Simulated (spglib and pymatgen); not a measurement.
Eu(InAu)3 in Pmmn

Space group Pmmn, origin choice 1 (No. 59); a = 4.568 Å, b = 7.741 Å, c = 9.182 Å, α = β = γ = 90.00°

| atom | site | symmetry | x | y | z |
|---|---|---|---|---|---|
| Eu | 2b | mm2 | 0.5000 | 0.0000 | 0.2243 |
| In | 2a | mm2 | 0.0000 | 0.0000 | 0.8670 |
| In | 4e | m.. | 0.0000 | 0.2997 | 0.3850 |
| Au | 4e | m.. | 0.0000 | 0.2649 | 0.0908 |
| Au | 2a | mm2 | 0.0000 | 0.0000 | 0.5513 |

Task: How many optical modes are there at Γ, of which symmetry, and which show in IR and Raman spectra?

Result: Point group mmm, 14 atoms in the primitive cell, 42 modes. Γ = 7Ag + 2B1g + 5B2g + 7B3g + 2Au + 7B1u + 7B2u + 5B3u. Acoustic: B1u + B2u + B3u. IR active: 6B1u + 6B2u + 4B3u. Raman active: 7Ag + 2B1g + 5B2g + 7B3g. Silent: 2Au. (Labels as in phonopy's character tables, standard setting.)

Task: Can this crystal be polar, piezoelectric or chiral, and how many independent tensor components has it?

Result: 
- Point group: mmm
- Centre of inversion: yes
- Chiral (Sohncke) group: no
- Spontaneous polarisation: forbidden
- Dielectric tensor: 3 independent; non-zero ε11, ε22, ε33
- Piezoelectric tensor: all zero
- Elastic tensor: 9 independent; non-zero C11, C12, C13, C22, C23, C33, C44, C55, C66

(Cartesian frame: a along x, b in the xy plane; Voigt indices.)

Coordinates from mp-606777 of the Materials Project (computed, not measured). (spglib and pymatgen; tolerance 0.01 Å.)
